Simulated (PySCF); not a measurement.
Ligands exchanged one at a time, Sn N(CH3)2-H. Isolated molecules, 0 K electronic values unless said otherwise. One relaxed conformer stands for each flexible species; it need not be the lowest. Strings in code marks are SMILES.

All values below come from PBE-D3(BJ)/def2-TZVP // B3LYP-D3(BJ)/def2-SVP run with PySCF 2.14.0. Excitations are Tamm–Dancoff values on a coarser integration grid. The basis has no diffuse functions, so Rydberg states are missing or too high.

```json
[
 {"species": "1 of 4 N(CH3)2 replaced by H (`C[N](C)[SnH]([N](C)C)[N](C)C`)", "HOMO–LUMO gap (eV)": "[?]", "S1 excitation (TDA) (eV)": "3.84", "HOMO (eV)": "-4.56", "S1 oscillator strength": "0.012"},
 {"species": "2 of 4 N(CH3)2 replaced by H (`C[N]([SnH2][N](C)C)C` (C–N–Sn–N torsion -155°, N–Sn–N–C torsion -155°))", "HOMO–LUMO gap (eV)": "3.86", "S1 excitation (TDA) (eV)": "3.99", "HOMO (eV)": "[?]", "S1 oscillator strength": "0.006"},
 {"species": "3 of 4 N(CH3)2 replaced by H (`C[N](C)[SnH3]`)", "HOMO–LUMO gap (eV)": "3.84", "S1 excitation (TDA) (eV)": "[?]", "HOMO (eV)": "-4.70", "S1 oscillator strength": "0.023"}
]
```

Task: Complete the blanks.

Result: 
- 1 of 4 N(CH3)2 replaced by H (`C[N](C)[SnH]([N](C)C)[N](C)C`), HOMO–LUMO gap (eV): 3.65
- 2 of 4 N(CH3)2 replaced by H (`C[N]([SnH2][N](C)C)C` (C–N–Sn–N torsion -155°, N–Sn–N–C torsion -155°)), HOMO (eV): -4.57
- 3 of 4 N(CH3)2 replaced by H (`C[N](C)[SnH3]`), S1 excitation (TDA) (eV): 4.04
